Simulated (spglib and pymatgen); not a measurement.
## Tb4CdPt structure problem

Tb$_{4}$CdPt: cubic, a = 13.6925 Å, b = 13.6925 Å, c = 13.6925 Å, α = 90.00°, β = 90.00°, γ = 90.00°.

Give the spacings of the planes (3 3 -2) and (213) and the angle between them.

d(3 3 -2) = 2.919 Å, d(213) = 3.659 Å, angle between normals 80.2°; both lie in the zone [11 -13 -3].

Give the spacings of the planes (2 -1 0) and (120) and the angle between them.

d(2 -1 0) = 6.123 Å, d(120) = 6.123 Å, angle between normals 90.0°; both lie in the zone [001].

Compute d for (0 3 -1) and (301) and their interplanar angle.

d(0 3 -1) = 4.330 Å, d(301) = 4.330 Å, angle between normals 95.7°; both lie in the zone [1 -1 -3].

Structure: Materials Project mp-1208468, relaxed with DFT. Analysis: spglib and pymatgen, 0.01 Å.
